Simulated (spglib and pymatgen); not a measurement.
Space group Pna2₁ (No. 33); a = 8.172 Å, b = 4.158 Å, c = 16.421 Å, α = β = γ = 90.00°

```tsv
atom	site	symmetry	x	y	z
La	4a	1	0.1392	0.2193	0.8585
La	4a	1	0.1292	0.2188	0.1357
S	4a	1	0.1029	0.6442	0.4967
S	4a	1	0.3964	0.1621	0.4972
S	4a	1	0.1277	0.2396	0.6796
S	4a	1	0.1166	0.2370	0.3143
```

All S atoms are moved by 0.15 Å along [001], the rest is kept.

Problem. What space group results, and how do the sites split?

Solution. Orthorhombic, point group mm2 (order 4, from 4), Pearson symbol oP24. (No energy is implied.) Sites in one of the equivalent settings:

Space group Pna2₁ (No. 33); a = 8.1719 Å, b = 4.1575 Å, c = 16.4215 Å, α = β = γ = 90.00°

| atom | site | symmetry | x | y | z |
|---|---|---|---|---|---|
| La | 4a | 1 | 0.1392 | 0.2193 | 0.8585 |
| La | 4a | 1 | 0.1292 | 0.2188 | 0.1357 |
| S | 4a | 1 | 0.3971 | 0.1442 | 0.0058 |
| S | 4a | 1 | 0.1036 | 0.6621 | 0.0063 |
| S | 4a | 1 | 0.1277 | 0.2396 | 0.6888 |
| S | 4a | 1 | 0.1166 | 0.2370 | 0.3234 |

Structure: Materials Project mp-1190691, relaxed with DFT. By spglib and pymatgen, symprec 0.01 Å.
